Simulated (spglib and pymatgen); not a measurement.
Space group Pnma (No. 62); a = 9.9961 Å, b = 3.3675 Å, c = 11.7998 Å, α = 90.00°, β = 90.00°, γ = 90.00°

```
atom  site  symmetry       x       y       z
----  ----  --------  ------  ------  ------
Sr      4c       .m.  0.2470  0.2500  0.6501
Er      4c       .m.  0.0774  0.2500  0.3900
Er      4c       .m.  0.0760  0.2500  0.8881
O       4c       .m.  0.0157  0.7500  0.2836
O       4c       .m.  0.3760  0.2500  0.0196
O       4c       .m.  0.2890  0.2500  0.3278
O       4c       .m.  0.0742  0.2500  0.0768
```

Q: Which reflections appear in the electron diffraction pattern down [010]?

A: one of each Friedel pair, out to 0.41 1/Å (kinematic intensities, thin crystal, no double diffraction; above 0.5 % of the strongest):

```json
[
 {"hkl": "102", "g (1/Å)": "0.197", "d (Å)": "5.081", "I (%)": "0.9"},
 {"hkl": "1 0 -2", "g (1/Å)": "0.197", "d (Å)": "5.081", "I (%)": "0.9"},
 {"hkl": "200", "g (1/Å)": "0.200", "d (Å)": "4.998", "I (%)": "6.4"},
 {"hkl": "202", "g (1/Å)": "0.262", "d (Å)": "3.814", "I (%)": "5.0"},
 {"hkl": "2 0 -2", "g (1/Å)": "0.262", "d (Å)": "3.814", "I (%)": "5.0"},
 {"hkl": "004", "g (1/Å)": "0.339", "d (Å)": "2.950", "I (%)": "99"},
 {"hkl": "302", "g (1/Å)": "0.345", "d (Å)": "2.901", "I (%)": "100"},
 {"hkl": "3 0 -2", "g (1/Å)": "0.345", "d (Å)": "2.901", "I (%)": "100"},
 {"hkl": "104", "g (1/Å)": "0.353", "d (Å)": "2.829", "I (%)": "2.7"},
 {"hkl": "1 0 -4", "g (1/Å)": "0.353", "d (Å)": "2.829", "I (%)": "2.7"},
 {"hkl": "303", "g (1/Å)": "0.393", "d (Å)": "2.542", "I (%)": "1.9"},
 {"hkl": "3 0 -3", "g (1/Å)": "0.393", "d (Å)": "2.542", "I (%)": "1.9"},
 {"hkl": "204", "g (1/Å)": "0.394", "d (Å)": "2.540", "I (%)": "1.3"},
 {"hkl": "2 0 -4", "g (1/Å)": "0.394", "d (Å)": "2.540", "I (%)": "1.3"},
 {"hkl": "401", "g (1/Å)": "0.409", "d (Å)": "2.445", "I (%)": "1.9"},
 {"hkl": "4 0 -1", "g (1/Å)": "0.409", "d (Å)": "2.445", "I (%)": "1.9"}
]
```

Structure: Materials Project mp-560445, relaxed with DFT. (spglib and pymatgen; tolerance 0.01 Å.)
